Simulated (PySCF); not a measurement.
Gas-phase reaction: B2H6 + H2 + 2 C3H5 (allyl) → 2 B(CH3)3

Computed with PySCF and rigid-rotor harmonic-oscillator thermochemistry at 1 bar. † marks an energy on the PBE0/def2-TZVP geometry and frequencies; other levels use their own. MP2 freezes the core. 6-31G* has spherical d functions here. Open shells (unrestricted): C3H5 (allyl) (multiplicity 2); the rest are closed-shell singlets. MP2 isn't extrapolated to the basis-set limit. Warning, spin contamination: C3H5 (allyl) (HF/6-31G*, MP2/def2-SVP†, MP2/def2-TZVPP†).

r2SCAN/def2-TZVP† gives ΔH°(298 K) = -572 kJ.

**Question.** What do HF/6-31G*, MP2/def2-SVP†, MP2/def2-TZVPP† give?

**Answer.** HF/6-31G*: -499 kJ; MP2/def2-SVP†: -681 kJ; MP2/def2-TZVPP†: -678 kJ. For scale, ΔH°(298 K) is -572 kJ at this level, -622 kJ at ωB97M-V/def2-TZVP†, and runs from -681 to -484 kJ over the 18 levels computed.
